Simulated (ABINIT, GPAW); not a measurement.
A GPAW input for a self-consistent single point of Sr3Mg (P1, 4 atoms in the cell) (DFT LDA (Perdew-Wang 92), plane waves, GPAW PAW datasets LDA (gpaw-data 1.0.1)):

```python
from ase import Atoms
from ase.units import GPa
from gpaw import GPAW

atoms = Atoms(['Sr', 'Sr', 'Sr', 'Mg'],
              cell=[[4.123683, 0.000000, 0.000000],
                    [-2.061842, 3.571214, 0.000000],
                    [0.000000, 0.000000, 12.125883]],
              scaled_positions=[[0.670822, 0.339593, -0.001015],
                                [0.003861, 0.007680, 0.281941],
                                [-0.017920, -0.006653, 0.713697],
                                [0.676572, 0.326047, 0.505377]],
              pbc=True)

calc = GPAW(mode={'name': 'pw', 'ecut': 850},
            xc='LDA',
            kpts={'size': (5, 5, 2), 'gamma': True},
            occupations={'name': 'fermi-dirac', 'width': 0.136},
            nbands=-8,
            convergence={'density': 1e-05, 'energy': 1e-05},
            symmetry={'symmorphic': False, 'tolerance': 0.0005},
            maxiter=120,
            txt='-')

atoms.calc = calc

energy = atoms.get_potential_energy()
print('Energy (eV):', round(energy, 6))
forces = atoms.get_forces()
print('Forces (eV/Ang):')
print(forces.round(5))
stress = atoms.get_stress()
print('Stress (GPa, Voigt):', (stress / GPa).round(4))
```

Translate this input to ABINIT.

One input that does it (others would too):

```
# Sr3Mg, PseudoDojo nc-sr-04 LDA standard
pp_dirpath "./"
pseudos "Sr.upf, Mg.upf"
acell 7.7926314948 7.7926315824 22.9145978893
rprim
         1.0000000000    0.0000000000    0.0000000000
        -0.5000001156    0.8660253370    0.0000000000
         0.0000000000    0.0000000000    1.0000000000
natom 4
ntypat 2
znucl 38 12
typat 1 1 1 2
xcart
         3.9043067701    2.2917828866   22.8913395724
         0.0001636380    0.0518293739    6.4605646435
         3.7825930411    6.7037178476   16.3540797698
         4.0018939071    2.2003661289   11.5805107375
ecut 1143 eV
occopt 3
tsmear 0.136 eV
nband 27
kptopt 1
ngkpt 5 5 2
nshiftk 1
shiftk 0 0 0
nstep 80
tolvrs 1.0e-10
prtwf 0
prtden 0
enunit 1
```

Basis, cutoffs, solver keys and any potentials are the target program's own. This input uses DFT, LDA (PW92), plane waves, norm-conserving pseudopotentials (PseudoDojo nc-sr-04 LDA standard). LDA parametrisations can differ slightly between programs.

The starting cell comes from a database of computed structures (which also holds hypothetical and non-ambient phases and stackings), without a prior relaxation at this level. Its atoms were displaced at random from the sites of space group no. 187. For this run, on top of that: lattice scaled by 0.98.
